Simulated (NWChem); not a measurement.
Isomers of C$_{2}$H$_{4}$O$_{3}$Si, each optimised at B3LYP/6-31G* with NWChem, gas phase unless a solvent is named. Flexible species stand in one conformer each, which need not be the lowest. Pople sets run with spherical d functions. Relative energies count from the lowest isomer at each level and are electronic, without zero-point energy, on those geometries.

A: C[SiH]1OC(=O)O1
B: C1=CO[Si]1(O)O
C: O=C1C[Si@H](O)O1
D: O=CC1O[SiH2]O1

Problem. Which isomer is lowest, and do the levels agree? Levels: B3LYP/6-31G*; PBE/def2-SVP; B3LYP/def2-SVP; Hartree-Fock/def2-SVP; M06-2X/def2-SVP; TPSSh/def2-SVP; BLYP/def2-SVP.

Solution. They disagree: B3LYP/6-31G* puts A lowest; PBE/def2-SVP puts A lowest; B3LYP/def2-SVP puts A lowest; Hartree-Fock/def2-SVP puts B lowest; M06-2X/def2-SVP puts B lowest; TPSSh/def2-SVP puts A lowest; BLYP/def2-SVP puts A lowest.
```tsv
quantity	A	B	C	D
relative energy, B3LYP/6-31G* (kcal/mol)	0.0	6.8	6.2	44.7
relative energy, PBE/def2-SVP (kcal/mol)	0.0	5.4	3.6	49.1
relative energy, B3LYP/def2-SVP (kcal/mol)	0.0	2.4	3.3	45.8
relative energy, Hartree-Fock/def2-SVP (kcal/mol)	0.6	0.0	4.0	42.6
relative energy, M06-2X/def2-SVP (kcal/mol)	3.0	0.0	5.8	48.4
relative energy, TPSSh/def2-SVP (kcal/mol)	0.0	5.9	4.8	45.2
relative energy, BLYP/def2-SVP (kcal/mol)	0.0	4.8	3.7	45.9
```
